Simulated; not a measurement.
IrO₂ structure problem

```yaml
crystal:
  lattice:
    - [3.14716, 0.00000, 0.00000]
    - [-1.57358, 2.72552, 0.00000]
    - [0.00000, 0.00000, 5.17288]
  atoms:
    - { symbol: Ir, position: [0.00000, 0.00000, 0.00000] }
    - { symbol: O, position: [0.33333, 0.66667, 0.17245] }
    - { symbol: O, position: [0.66667, 0.33333, 0.82755] }
```

Q: Give the reciprocal lattice vectors (with 2π) and the volume of the Brillouin zone.

A: rows in 1/Å:
```
1.9965  1.1527  0.0000
0.0000  2.3053  0.0000
0.0000  0.0000  1.2146
```

Zone volume 5.590 Å⁻³.

Q: Reduce the Γ-centred 16×16×9 Monkhorst–Pack mesh by symmetry and time reversal: how many points are left?

A: 234 of 2304.

Q: Which high-symmetry points and path would a band plot use?

A: Several could match; the one computed here: the path of Hinuma et al. (seekpath, lattice type hP2): Γ–M, M–K, K–Γ, Γ–A, A–L, L–H, H–A, L–M, H–K.

```csv
point,k1,k2,k3
Γ,0.0000,0.0000,0.0000
M,0.5000,0.0000,0.0000
K,0.3333,0.3333,0.0000
A,0.0000,0.0000,0.5000
L,0.5000,0.0000,0.5000
H,0.3333,0.3333,0.5000
```

Relaxed structure: PBE, not spin-polarised, no dispersion term. This is a model phase: the elements were set into a structure type, and it need not exist. Analysis: spglib and pymatgen, 0.01 Å.
